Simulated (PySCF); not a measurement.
Gas-phase reaction: 3 Cl₂ + 2 C₃H₆ (cyclic) ⇌ 3 C₂H₃Cl + 3 HCl

Computed with PySCF and rigid-rotor harmonic-oscillator thermochemistry at 1 bar. † marks an energy on the PBE0/def2-TZVP geometry and frequencies; other levels use their own. CCSD(T) freezes the core. 6-31G* has spherical d functions here. All species are closed-shell singlets. CCSD(T) isn't extrapolated to the basis-set limit.

```
level              ΔH°(298 K), kJ
-----------------  --------------
BLYP/def2-TZVP†              -329
CCSD(T)/def2-SVP†            -360
HF/6-31G*              (withheld)
HF/def2-TZVP†          (withheld)
PBE/def2-SVP           (withheld)
PBE0/def2-TZVP               -271
```

Problem. Fill in the missing entries.

Solution. 
- HF/6-31G*, ΔH°(298 K), kJ: -367
- HF/def2-TZVP†, ΔH°(298 K), kJ: -367
- PBE/def2-SVP, ΔH°(298 K), kJ: -286
